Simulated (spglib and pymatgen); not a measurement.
BaZnAgF7: one structure

Here is the system:

```xyz
40
Lattice="5.7827 0.0000 0.0000 0.0000 10.2647 0.0000 -0.5079 0.0000 9.8640" Properties=species:S:1:pos:R:3 pbc="T T T"
Ba     3.9919     3.3001     4.9507
Ba     1.2829     6.9646     4.9132
Ba     1.0289     8.4325     9.8452
Ba     4.2458     1.8323     0.0187
Zn     1.6573     4.0720     1.8988
Zn     3.6175     6.1927     7.9651
Zn     3.8714     9.2044     3.0332
Zn     1.4033     1.0603     6.8308
Ag     4.5515     6.2656     1.8426
Ag     0.7232     3.9991     8.0214
Ag     0.9772     1.1332     3.0894
Ag     4.2975     9.1315     6.7746
F      4.5781     4.5729     8.6931
F      0.6967     5.6918     1.1709
F      0.4427     9.7053     6.1028
F      4.8320     0.5594     3.7611
F      3.3066     0.6344     6.1630
F      1.9681     9.6304     3.7010
F      1.7141     5.7667     8.6329
F      3.5606     4.4980     1.2310
F      2.8047     7.3465     2.4689
F      2.4701     2.9183     7.3950
F      2.7240     2.2141     2.4630
F      2.5507     8.0506     7.4009
F      0.2749     4.7423     6.1166
F      4.9999     5.5224     3.7473
F      4.7459     9.8747     8.6793
F      0.5288     0.3901     1.1847
F      4.0157     8.2354     4.8462
F      1.2590     2.0293     5.0178
F      1.5130     3.1030     0.0858
F      3.7618     7.1617     9.7781
F      5.5610     8.0650     2.4739
F     -0.2863     2.1997     7.3901
F     -0.0323     2.9326     2.4581
F      5.3071     7.3321     7.4059
F      3.4556     9.8387     1.2379
F      1.8191     0.4260     8.6260
F      2.0731     4.7064     3.6940
F      3.2016     5.5584     6.1699
```

Task: What is the symmetry of this crystal? Give space group, standard cell and sites.

Result: Monoclinic, point group 2/m, Pearson symbol mP40; the primitive cell holds 40 atoms. Sites, in one of the equivalent choices of origin:

Space group P2₁/c (No. 14); a = 5.7827 Å, b = 10.2647 Å, c = 9.8770 Å, α = 90.00°, β = 92.95°, γ = 90.00°

```csv
atom,site,symmetry,x,y,z
Ba,4e,1,0.7344,0.1785,0.0019
Zn,4e,1,0.3035,0.3967,0.1925
Ag,4e,1,0.1965,0.1104,0.3132
F,4e,1,0.1309,0.5545,0.1187
F,4e,1,0.6267,0.4382,0.1248
F,4e,1,0.4930,0.2157,0.2497
F,4e,1,0.1020,0.0380,0.1201
F,4e,1,0.2624,0.3023,0.0087
F,4e,1,0.0163,0.2857,0.2492
F,4e,1,0.3914,0.4585,0.3745
```

The structure is the DFT-relaxed one (GGA, GGA+U or r2SCAN) of Materials Project entry mp-1041309. (spglib and pymatgen; tolerance 0.01 Å.)
